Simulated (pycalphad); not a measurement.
An equivalent pycalphad script:

```python
from pycalphad import Database, equilibrium, calculate, variables as v
import numpy as np
db = Database('COST507.tdb')
comps = ['FE', 'TI', 'VA']
phases = ['BCC_A2', 'FCC_A1', 'FETI', 'HCP_A3', 'LAVES_C14', 'LIQUID']
eq = equilibrium(db, comps, phases, {v.X('TI'): 0.794, v.T: np.arange(2150, 499, -75), v.P: 101325, v.N: 1}, output=['HM', 'SM'])
```

All values are pycalphad results on the COST 507 light-alloy database (1999) (1 atm), not direct measurements. The data set is of 1999 and partly superseded. Amounts are mole fractions of atoms. Kinetics are ignored, which matters at the lower temperatures.

Results at three of the temperatures:

```
T = 1475.00 K, P = 101325 Pa, N = 1 mol of atoms
G = -91633 J/mol, H = 40014 J/mol, S = 89.25 J/(mol K)  (SER reference)
chemical potentials (J/mol): Fe -126846, Ti -82498
phase             fraction      x(Fe)      x(Ti)
LIQUID              0.7950     0.2219     0.7781
BCC_A2              0.2050     0.1444     0.8556
```

```
T = 1100.00 K, P = 101325 Pa, N = 1 mol of atoms
G = -61432 J/mol, H = 20526 J/mol, S = 74.51 J/(mol K)  (SER reference)
chemical potentials (J/mol): Fe -91015, Ti -53757
phase             fraction      x(Fe)      x(Ti)
BCC_A2              0.8998     0.1733     0.8267
FETI                0.1002     0.5000     0.5000
```

```
T = 1025.00 K, P = 101325 Pa, N = 1 mol of atoms
G = -55935 J/mol, H = 17942 J/mol, S = 72.08 J/(mol K)  (SER reference)
chemical potentials (J/mol): Fe -86501, Ti -48005
phase             fraction      x(Fe)      x(Ti)
BCC_A2              0.8592     0.1578     0.8422
FETI                0.1408     0.5000     0.5000
```

Changes of the phase set, refined by bisection:

```
T (°C)     phases above     phases below
------  ---------------  ---------------
1236.5           LIQUID  BCC_A2 + LIQUID
1103.8  BCC_A2 + LIQUID           BCC_A2
980.1            BCC_A2    BCC_A2 + FETI
576.3     BCC_A2 + FETI    FETI + HCP_A3
```

Database names, with the compositions (at.%) that they take in these runs: FETI: Fe 50 Ti 50. BCC_A2 is bcc; HCP_A3 is hcp.
